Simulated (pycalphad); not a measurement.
Source of the numbers: pycalphad with the COST 507 light-alloy database (1999); pressure 1 atm. The database dates from 1999; later assessments differ in places, in temperatures and in the compounds included.

Molar enthalpy of Mg-9.391Zn (wt.%) in equilibrium (SER reference):

| T (K) | H (kJ/mol) | phases |
|---|---|---|
| 1050 | 29.82 | liquid |
| 1010 | 28.44 | liquid |
| 970 | 27.05 | liquid |
| 930 | 25.65 | liquid |
| 910 | 24.95 | liquid |
| 890 | 23.40 | liquid + hcp |
| 850 | 17.82 | hcp + liquid |
| 810 | 15.35 | hcp + liquid |
| 770 | 13.57 | hcp + liquid |
| 730 | 12.07 | hcp + liquid |
| 690 | 10.72 | hcp + liquid |
| 650 | 9.46 | hcp + liquid |
| 610 | 8.09 | hcp + MG7ZN3 |
| 590 | 7.47 | hcp + MGZN |
| 570 | 6.86 | hcp + MGZN |
| 530 | 5.68 | hcp + MGZN |
| 490 | 4.52 | hcp + MGZN |
| 450 | 3.39 | hcp + MGZN |
| 410 | 2.28 | hcp + MGZN |
| 370 | 1.20 | hcp + MGZN |

Cooling from 910 K to 610 K, across the freezing range, releases 16.9 kJ/mol, or 653 J/g. The slope is 35 J/(mol K) in the liquid and 31 J/(mol K) just below the solidus, where it includes any heat of precipitation. Liquidus 893 K, solidus 614 K. Changes were sought between steps of 20 K, so a narrower field can be missed.

Database names, with the compositions (at.%) that they take in these runs: MG7ZN3: Mg 72 Zn 28; MGZN: Zn 52 Mg 48.
